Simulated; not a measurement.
# 2H-YI2 monolayer in a perpendicular field

What dipole does a perpendicular field induce in the 2H-YI2 monolayer, and does the gap follow? A positive field points along +c.

Method: plane-wave DFT, PBE-D3(BJ), built-in PAW (set soft_1); PAW set soft_1.

## 1. The starting structure

The cell holds 3 atoms: 2 I and 1 Y. Its edges and angles: a = 4.233 Å, b = 4.233 Å, c = 39.377 Å, α = 90.0°, β = 90.0°, γ = 120.0°. Vacuum lies along c.

## 2. Relaxation

The starting cell is a guess, so the in-plane lattice and the atoms are relaxed first, with the slab cut off from its images along the normal.

File input.yaml:

```yaml
crystal:
  lattice:
    - [4.23324, 0.0, 0.0]
    - [-2.11662, 3.6660933803, 0.0]
    - [0.0, 0.0, 39.3774560198]
  atoms:
    - { symbol: I, position: [0.3333333333, 0.6666666667, 0.446956248] }
    - { symbol: "Y", position: [0.0, 0.0, 0.5], spin: 1.0 }
    - { symbol: I, position: [0.3333333333, 0.6666666667, 0.553043752] }
  periodic: [true, true, false]
magnetization:
  spin_polarized: true
kpoints:
  mp_grid: { grid: [12, 12, 1] }
hamiltonian:
  xc: pbe
  dispersion: d3bj
  pseudopotentials: { kind: paw, paw: { folder: soft_1 } }
scf:
  occupations: { method: fermi_dirac, width: 0.05 }
  convergence: { dr2_threshold: 1.0e-09 }
relax:
  f_tol: 0.004
  max_steps: 90
  cell: {}
output:
  write_potential: true
  write_density: true
  volumetric_format: npy
```

The run is started by

```bash
dft run input.yaml --threads 4 --pin off --max-ram 6144MiB --backend cpu --events-out ev --progress --plain --runs-dir out
```

Numbers of over 12 decimals in the logs are rounded to 6 here.

Log:

```text
Warning: relax.cell: scf.convergence.dr2_threshold = 1e-9 eV is looser than the 1.49253538811e-10 eV advised for a relaxation that steers and ends on the stress (1e-10 eV for each atom of the cell: 3, times the square of relax.cell.stress_2d_tol = 0.05 N/m over 14.2 Å (the atoms' height at the walk's start and 5 Å past either face), 3.527e-2 GPa, over a crystal's default 0.05). What an SCF threshold leaves in a stress goes as its square root, and in the free energy as the threshold itself, and one threshold admits the most on a small cell: [figures from the program's tests cut] Set scf.convergence.dr2_threshold to 1.49253538811e-10 eV or tighter. [rest of the remark cut]
Engine: dft, aarch64-unknown-linux-gnu
Pseudopotentials: kind: paw
Pseudopotential: I, paw, valence charge 17, recommended cutoff 420 eV (normal), soft_1/I.paw
Pseudopotential: Y, paw, valence charge 11, recommended cutoff 420 eV (normal), soft_1/Y.paw
Functional definition: PBE
  parameter kappa = 0.804
  parameter beta = 0.066725
  exchange = pbe_x(kappa = kappa, mu = beta*pi^2/3)
  correlation = pbe_c(beta = beta)
Crystal: 3 atoms, lattice volume = 611.117 Å³
Basis set: ecut = 420 eV, 11909 PW (Γ), exchange–correlation on 60×60×540 points (8 copies of the dense FFT grid, shifted against one another)
Bands: 28, of which v1, the nominal top of the filled ones, is band 23 counted from 1 (22 counted from 0)
Symmetry: 12 space group operations
Space group: P-6m2 (ITA 187), of the structure as read, at distance tolerance 8.5e-5 Å
Magnetic group: BNS 187.209 (UNI 1439), of the structure as read, at distance tolerance 8.5e-5 Å
k-points: 19 of 144 (time reversal used)
Non-local potential: I, projectors of the file, l = 0: 2, l = 1: 2, l = 2: 2, l = 3: 1
Non-local potential: Y, projectors of the file, l = 0: 3, l = 1: 2, l = 2: 2, l = 3: 1
PAW form: soft (Blöchl's): semilocal exchange-correlation on the pseudo side does not see the compensation charge
PAW one-centre angular grid: I, 590 points (default); XC on 64 Gauss nodes
PAW one-centre angular grid: Y, 590 points (default); XC on 64 Gauss nodes
Initial density: superposition of atomic densities (neutral atoms: chi_scale 0, normalization atom)
Starting moments: Σ|m| = 1 μB on 1 of 3 sites
Initial wavefunctions: pseudopotential atomic-orbital guess
Functional: x = pbe(κ = 0.804, μ = 0.219515), c = pbe(β = 0.066725)
iter 1 solved again at ethr=8.84e-4 eV; its pass at ethr=3.10e-3 eV (dr2=3.98e-1 eV) is discarded
SCF iter   1: F=—  HF=-18879.091803 eV  |F-HF|=—  |Δ(HF+E_count)|=         —  Δρ=3.88e-3 (↑3.88e-3 ↓3.29e-3)  dr2=4.08e-1  dr2_m=2.69e-2  M=0.798 μB ∫|m|=0.844 μB  β_m=0.30  ethr=8.84e-4  ⟨swp⟩=1.6  Hψ=8514  notcnv=0
Mixer restart at iter 1: flushing history
preconditioner: auto → LDOS  [metal: Δε(μ)=0.061 eV  Ē_g=5.892 eV  σ=0.050 eV  W_gap=0.29  n_scr=52 (ndim 8)  ℏωp=5.4 eV  f_vac=0.787  D(μ)=2.02/eV (n_scr^D=8)]
spin=Collinear: LDOS preconditioning applied to the charge; magnetization (m = ρ↑ − ρ↓) channel mixes plain (no charge-response kernel on spin).
SCF iter   2: F=—  HF=-18879.095534 eV  |F-HF|=—  |Δ(HF+E_count)|=   3.73e-3  Δρ=2.78e-3 (↑2.78e-3 ↓2.21e-3)  dr2=1.22e-1  dr2_m=1.48e-2  M=0.863 μB ∫|m|=0.900 μB  β_m=0.48  ethr=8.84e-4  ⟨swp⟩=2.9  Hψ=1580  notcnv=0
SCF iter   3: F=—  HF=-18879.156247 eV  |F-HF|=—  |Δ(HF+E_count)|=         —  Δρ=1.11e-3 (↑1.11e-3 ↓9.64e-4)  dr2=1.70e-2  dr2_m=2.86e-3  M=0.952 μB ∫|m|=0.980 μB  β_m=0.48  ethr=2.71e-4  ⟨swp⟩=3.8  Hψ=2185  notcnv=0
SCF iter   4: F=—  HF=-18879.168809 eV  |F-HF|=—  |Δ(HF+E_count)|=   1.26e-2  Δρ=5.93e-4 (↑5.86e-4 ↓5.93e-4)  dr2=3.85e-3  dr2_m=1.00e-3  M=0.979 μB ∫|m|=1.010 μB  β_m=0.67  ethr=3.79e-5  ⟨swp⟩=2.5  Hψ=1790  notcnv=0  defer=2
SCF iter   5: F=—  HF=-18879.176196 eV  |F-HF|=—  |Δ(HF+E_count)|=   7.39e-3  Δρ=1.26e-4 (↑1.12e-4 ↓1.26e-4)  dr2=3.56e-4  dr2_m=3.21e-5  M=0.992 μB ∫|m|=1.025 μB  β_m=0.71  ethr=8.55e-6  ⟨swp⟩=3.0  Hψ=2073  notcnv=0  defer=10
SCF iter   6: F=—  HF=-18879.176542 eV  |F-HF|=—  |Δ(HF+E_count)|=   3.46e-4  Δρ=2.91e-5 (↑2.78e-5 ↓2.91e-5)  dr2=3.45e-5  dr2_m=8.64e-7  M=0.993 μB ∫|m|=1.027 μB  β_m=0.71  ethr=7.91e-7  ⟨swp⟩=2.9  Hψ=1737  notcnv=0  defer=10
SCF iter   7: F=—  HF=-18879.176547 eV  |F-HF|=—  |Δ(HF+E_count)|=   4.95e-6  Δρ=7.88e-6 (↑6.72e-6 ↓7.88e-6)  dr2=9.36e-7  dr2_m=1.30e-7  M=0.993 μB ∫|m|=1.027 μB  β_m=0.78  ethr=7.68e-8  ⟨swp⟩=2.8  Hψ=1640  notcnv=0  defer=10
SCF iter   8: F=—  HF=-18879.176548 eV  |F-HF|=—  |Δ(HF+E_count)|=   1.57e-6  Δρ=1.98e-6 (↑1.86e-6 ↓1.98e-6)  dr2=7.93e-8  dr2_m=9.09e-9  M=0.993 μB ∫|m|=1.027 μB  β_m=0.78  ethr=2.08e-9  ⟨swp⟩=3.6  Hψ=2322  notcnv=0  defer=10
SCF iter   9: F=—  HF=-18879.176549 eV  |F-HF|=—  |Δ(HF+E_count)|=   1.49e-7  Δρ=5.43e-7 (↑5.43e-7 ↓3.86e-7)  dr2=1.36e-9  dr2_m=8.16e-10  M=0.993 μB ∫|m|=1.027 μB  β_m=0.84  ethr=1.76e-10  ⟨swp⟩=3.7  Hψ=2323  notcnv=0  defer=10
SCF iter  10: F=—  HF=-18879.176549 eV  |F-HF|=—  |Δ(HF+E_count)|=   9.64e-9  Δρ=1.17e-7 (↑1.17e-7 ↓8.18e-8)  dr2=6.31e-11  dr2_m=4.27e-11  M=0.993 μB ∫|m|=1.027 μB  β_m=0.86  ethr=3.02e-12  ⟨swp⟩=3.2  Hψ=2322  notcnv=0  defer=10
SCF iter  11: F=-18879.176549 eV  HF=-18879.176549 eV  |F-HF|=2.51e-10  |Δ(HF+E_count)|=  8.19e-10  Δρ=3.49e-8 (↑3.49e-8 ↓3.13e-8)  dr2=3.92e-11  dr2_m=3.62e-12  M=0.993 μB ∫|m|=1.027 μB  ethr=1.00e-12  ⟨swp⟩=7.0  Hψ=6520  notcnv=0
SCF 1 converged in 11 iterations: F = -18879.176549 eV  dr2 = 3.92e-11
  greatest PAW one-centre occupation: 0.999 electrons in one spin orbital (limit 2), on the I atom at site 0 (counted from 0), in its partial waves of l = 2
relax step   1: F+E_penalty+E_count = -18879.17654866 eV  Δ(F+E_penalty+E_count) = +0.000e0 eV  max|allowed force component| = 5.895e-1 eV/Å  Δτ_max = 0.0000 Å  P = -2.872 N/m  Ω = 611.117 Å³  fix = [c, alpha, beta]  reactions: c -0.000 N/m  (11 SCF iters, accepted)
Crystal: 3 atoms, lattice volume = 589.067 Å³
Basis set: ecut = 420 eV, 11381 PW (Γ), exchange–correlation on 60×60×540 points (8 copies of the dense FFT grid, shifted against one another)
Initial density: handed on by an earlier stage of this run
Starting moments: Σ|m| = 1 μB on 1 of 3 sites; this step starts from the density that it was given
Initial wavefunctions: those handed on with the density
iter 1 solved again at ethr=2.96e-4 eV; its pass at ethr=3.10e-3 eV (dr2=1.33e-1 eV) is discarded
SCF iter   1: F=—  HF=-18879.330922 eV  |F-HF|=—  |Δ(HF+E_count)|=         —  Δρ=1.35e-3 (↑1.21e-3 ↓1.35e-3)  dr2=1.37e-1  dr2_m=4.32e-4  M=0.941 μB ∫|m|=0.980 μB  β_m=0.30  ethr=2.96e-4  ⟨swp⟩=2.1  Hψ=7876  notcnv=0
[...]
SCF iter   8: F=-18879.345981 eV  HF=-18879.345981 eV  |F-HF|=1.86e-9  |Δ(HF+E_count)|=   5.84e-9  Δρ=1.23e-7 (↑1.22e-7 ↓1.23e-7)  dr2=1.39e-10  dr2_m=5.81e-11  M=0.972 μB ∫|m|=1.007 μB  ethr=2.22e-12  ⟨swp⟩=8.4  Hψ=7693  notcnv=0
SCF 3 converged in 8 iterations: F = -18879.345981 eV  dr2 = 1.39e-10
  greatest PAW one-centre occupation: 0.999 electrons in one spin orbital (limit 2), on the I atom at site 2 (counted from 0), in its partial waves of l = 2
relax step   3: F+E_penalty+E_count = -18879.34598083 eV  Δ(F+E_penalty+E_count) = -3.240e-2 eV  max|allowed force component| = 7.973e-2 eV/Å  Δτ_max = 0.0342 Å  P = -0.378 N/m  Ω = 568.001 Å³  energy of the carried Pulay correction = +4.525e-4 eV  fix = [c, alpha, beta]  reactions: c -0.000 N/m  (8 SCF iters, accepted)
[...]
relax step   4: F+E_penalty+E_count = -18879.35190411 eV  Δ(F+E_penalty+E_count) = -5.923e-3 eV  max|allowed force component| = 1.181e-2 eV/Å  Δτ_max = 0.0300 Å  P = +0.102 N/m  Ω = 554.859 Å³  energy of the carried Pulay correction = +5.972e-4 eV  fix = [c, alpha, beta]  reactions: c +0.000 N/m  (8 SCF iters, accepted)
[...]
relax step   5: F+E_penalty+E_count = -18879.35201924 eV  Δ(F+E_penalty+E_count) = -1.151e-4 eV  max|allowed force component| = 2.706e-3 eV/Å  Δτ_max = 0.0002 Å  P = +0.018 N/m  Ω = 556.280 Å³  energy of the carried Pulay correction = +5.814e-4 eV  fix = [c, alpha, beta]  reactions: c +0.000 N/m  (7 SCF iters, accepted)
Basis set: ecut = 420 eV, 10859 PW (Γ), exchange–correlation on 54×54×540 points (8 copies of the dense FFT grid, shifted against one another)
Initial wavefunctions: pseudopotential atomic-orbital guess (no wavefunctions were taken with the density)
iter 1 solved again at ethr=3.97e-7 eV; its pass at ethr=3.10e-3 eV (dr2=1.79e-4 eV) is discarded
SCF iter   1: F=—  HF=-18879.351343 eV  |F-HF|=—  |Δ(HF+E_count)|=         —  Δρ=1.52e-5 (↑1.47e-5 ↓1.52e-5)  dr2=1.02e-6  dr2_m=8.51e-9  M=0.982 μB ∫|m|=1.015 μB  β_m=0.65  ethr=3.97e-7  ⟨swp⟩=6.9  Hψ=11927  notcnv=0
preconditioner: auto → Resta (q_TF=auto, 1.794 Å⁻¹)  ε∞=1.8  [insulator: Δε(μ)=0.126 eV  Ē_g=6.268 eV  σ=0.050 eV  W_gap=0.53  n_scr=22 (ndim 8)  ℏωp=5.7 eV  f_vac=0.792  D(μ)=0.31/eV (n_scr^D=2)  ε∞_Penn≈1.8  vacuum switching on, ρ_ref=2.8e-3 e/Å³]
spin=Collinear: Resta preconditioning applied to the charge; magnetization (m = ρ↑ − ρ↓) channel mixes plain (no charge-response kernel on spin).
SCF iter   2: F=—  HF=-18879.351369 eV  |F-HF|=—  |Δ(HF+E_count)|=   2.63e-5  Δρ=4.90e-6 (↑4.79e-6 ↓4.90e-6)  dr2=1.40e-7  dr2_m=1.32e-9  M=0.982 μB ∫|m|=1.015 μB  β_m=0.53  ethr=2.27e-9  ⟨swp⟩=3.1  Hψ=2256  notcnv=0
SCF iter   3: F=—  HF=-18879.351369 eV  |F-HF|=—  |Δ(HF+E_count)|=   2.99e-7  Δρ=2.20e-6 (↑2.15e-6 ↓2.20e-6)  dr2=3.56e-8  dr2_m=2.64e-10  M=0.982 μB ∫|m|=1.015 μB  β_m=0.56  ethr=3.12e-10  ⟨swp⟩=3.6  Hψ=2098  notcnv=0
SCF iter   4: F=—  HF=-18879.351369 eV  |F-HF|=—  |Δ(HF+E_count)|=   6.71e-8  Δρ=5.40e-7 (↑5.40e-7 ↓5.39e-7)  dr2=1.31e-9  dr2_m=2.35e-11  M=0.982 μB ∫|m|=1.015 μB  β_m=0.64  ethr=7.90e-11  ⟨swp⟩=3.2  Hψ=1887  notcnv=0
SCF iter   5: F=-18879.351369 eV  HF=-18879.351369 eV  |F-HF|=4.37e-11  |Δ(HF+E_count)|=   4.93e-9  Δρ=8.66e-8 (↑8.66e-8 ↓8.39e-8)  dr2=9.26e-11  dr2_m=8.41e-13  M=0.982 μB ∫|m|=1.015 μB  ethr=2.22e-12  ⟨swp⟩=12.0  Hψ=8356  notcnv=0
SCF 6 converged in 5 iterations: F = -18879.351369 eV  dr2 = 9.26e-11
relax step   6: F+E_penalty+E_count = -18879.35136945 eV  Δ(F+E_penalty+E_count) = +6.498e-4 eV  max|allowed force component| = 2.761e-3 eV/Å  Δτ_max = 0.0000 Å  P = +0.019 N/m  Ω = 556.280 Å³  fix = [c, alpha, beta]  reactions: c +0.000 N/m  stress off target by 1.87e-2 N/m on what of the cell is left free  SCF on the basis re-selected at this cell (its energy is not comparable with the rows above)  (5 SCF iters)
basis re-selected at this cell: Δ(F+E_penalty+E_count) = +6.498e-4 eV, ΔP = +0.001 N/m vs the last step (what re-selecting the basis moved, of the pressure what is left beyond the Pulay correction that the steps carried, after the strain that the cell walked since its last selection, with what the two solves' SCF thresholds leave and, on support functions, any second-order correction that the steps lacked; it is no measure of the basis error at this ecutwfc). The dense FFT grid was sized anew with the basis: this SCF ran on 27×27×270 points, the steps before it on 30×30×270, so part of this shift can come from that change (see relax.cell in the input reference). [rest of the remark cut]
WARN: The output density's exchange-correlation potential varies sharply where the density is thin. Do not read a vacuum level from v_tot or v_xc, or from such a field of the output density. On a cell that repeats whose density bears no net charge and no dipole along the vacuum's axis use v_es (v_loc + v_h of the components); under efield.dipole_correction with no amplitude use v_es + v_field, which holds any externa [...]
SCF converged after 5 iterations
Magnetization: 0.9820 μB (22.9910 up, 22.0090 down)
Absolute magnetization: 1.0155 μB (∫|ρ↑−ρ↓|, with the PAW one-centre terms)
Spin contamination: 0.0039 ħ² per cell (⟨S²⟩ above its minimum at these occupations)
Per-site moments (μB) at R_I (Å): [(0.013809, 1.274855), (0.391436, 1.274855), (0.013809, 1.274855)]
Free energy (F): -18879.351369 eV
Harris-Foulkes:  -18879.351369 eV  (|F-HF|=4.37e-11)
Internal energy: -18879.348225 eV  (E = F + TS)
E sigma→0 (E₀):  -18879.349797 eV
Entropy (-TS):   -0.003145 eV (-1.048 meV/atom)
Fermi energy:    -3.624908 eV
--- Per-component energies (eV) ---
  E_band       = -1424.155179
  E_kinetic    = 636.121287
  E_local      = -105045.259110  (includes V_loc(G=0)·N_el)
  E_nonlocal   = 257.854218
  E_hartree    = 51926.587255
  E_xc         = -395.756616
  E_vxc        = -429.363937  (∫ρ·V_xc dr)
  E_paw        = -12383.939733  (= ΣΔE_a)
  E_vpaw       = -696.676759  (= ΣTr[D̂ρ^β])
  E_aug_tail   = -0.004955  (compensation charges beyond the density's cutoff)
  E_ewald      = 46125.824322
  E_disp       = -0.774893  (pairwise vdW)
  E_smearing   = -0.003145  (= −TS)
  E_closure    = -0.000000  (closes the sum)
  Σ components = -18879.351369   (vs F -18879.351369, Δ=0.00e0)
--- Forces (eV/Å), atoms counted from 1 ---
  atom   1  I     -0.00000000     0.00000000    -0.00276136
  atom   2  Y      0.00000000     0.00000000     0.00000000
  atom   3  I     -0.00000000     0.00000000     0.00276136
  max |Σ_I F_I| component: 6.71e-17 eV/Å
--- 2D stress c σ (N/m, compression-positive) ---
        0.018678       0.000000      -0.000000
       -0.000000       0.018678      -0.000000
       -0.000000      -0.000000       0.000000
  P = ½ c Tr σ = 0.0187 N/m
--- Band table (eV; the first three rows and the last of 38) ---
  k-point 0 ↑: bands = [... 19 lower, -6.6600, -6.3673, -6.3673, -3.7522, -2.3176, -2.3176, -2.1162, -1.7400, ... 1 higher]
  k-point 1 ↑: bands = [... 19 lower, -6.6694, -6.5692, -6.4465, -3.7768, -2.4115, -2.2815, -1.8061, -1.7837, ... 1 higher]
  k-point 2 ↑: bands = [... 19 lower, -7.0146, -6.6994, -6.6458, -3.9086, -2.4883, -2.1502, -1.8237, -1.3942, ... 1 higher]
  k-point 18 ↓: bands = [... 19 lower, -8.1183, -7.9724, -7.2562, -2.5356, -1.2743, -1.1895, -0.6658, -0.1276, ... 1 higher]
  the weakly bound empty levels are not read free of the cell's end (no_gap_told)
--- Relaxed structure (5 steps of the walk, 5 accepted, 1 SCFs on fresh bases) ---
  F+E_penalty+E_count = -18879.35136945 eV   max|allowed force component| = 2.761e-3 eV/Å   (the final SCF, on the basis selected at the relaxed cell)
  cell:  # Å, volume = 556.2796 Å³
    - [4.038847, -1.0790961134797263e-17, 0]
    - [-2.019424, 3.497744, 0]
    - [0, 0, 39.3774560198]
  atoms:
    - { symbol: I, position: [0.333333, 0.666667, 0.448490] }
    - { symbol: Y, position: [0, -2.8783559898885975e-17, 0.5] }
    - { symbol: I, position: [0.333333, 0.666667, 0.551510] }
```

The job ended after 97 s (4 threads of Arm Neoverse V1, shared host; peak memory 1.2 GiB).

Step by step:

| step | energy less that of the first step (eV) | largest force component (eV/Å) | volume (Å³) |
| --- | --- | --- | --- |
| 1 | 0.0000 | 0.5895 | 611.12 |
| 2 | -0.1370 | 0.1084 | 589.07 |
| 3 | -0.1694 | 0.0797 | 568.00 |
| 4 | -0.1754 | 0.0118 | 554.86 |
| 5 | -0.1755 | 0.0027 | 556.28 |
| 6* | -0.1748 | 0.0028 | 556.28 |

Relaxation steps marked * repeat the geometry before them on a plane-wave basis chosen anew for their cell, so energy and pressure can jump there.

The run keeps the 12 symmetry operations that it works with, so distortions that break them were not tested.

| cell as run | before | after | change |
| --- | --- | --- | --- |
| a (Å) | 4.233 | 4.039 | -4.6 % |
| b (Å) | 4.233 | 4.039 | -4.6 % |

The atoms that moved most (Å, along periodic axes as changes of fractional coordinates times the final cell, across vacuum about the mean position):

| atom | dx | dy | dz | length |
| --- | --- | --- | --- | --- |
| I1 | 0.000 | 0.000 | 0.060 | 0.060 |
| I3 | 0.000 | 0.000 | -0.060 | 0.060 |

Final coordinates:

```xyz
3
Lattice="4.0388 0.0000 0.0000 -2.0194 3.4977 0.0000 0.0000 0.0000 39.3775" Properties=species:S:1:pos:R:3
I     0.0000    2.3318   17.6604
Y     0.0000    0.0000   19.6887
I     0.0000    2.3318   21.7171
```

Numbers from this step:

```
energy at zero smearing : -18879.3498 eV
total moment            : 0.9820 μB
site moments            : 0.01381, 0.3914, 0.01381 μB
```

Site moment by atom:

| atom | site moment (μB) |
| --- | --- |
| I1 | 0.014 |
| Y2 | 0.391 |
| I3 | 0.014 |

The lattice constant a goes from 4.233 to 4.039 Å.

(Continued in part 2 of 2.)

[Logs are printed without paths, hosts, clocks, repeated set-up lines and the standing remarks that a program may print on its own settings, such as how far it seeks lower states.]

[Hosts, paths, dates, database ids (printed as entryN), source tags and the programs' standing remarks are cut or masked in the printed files.]

[Maps of the electrostatic potential energy from the program leave out the sawtooth potential of an applied field or a dipole correction, so their vacuum need not be flat; planar profiles and work functions include it.]
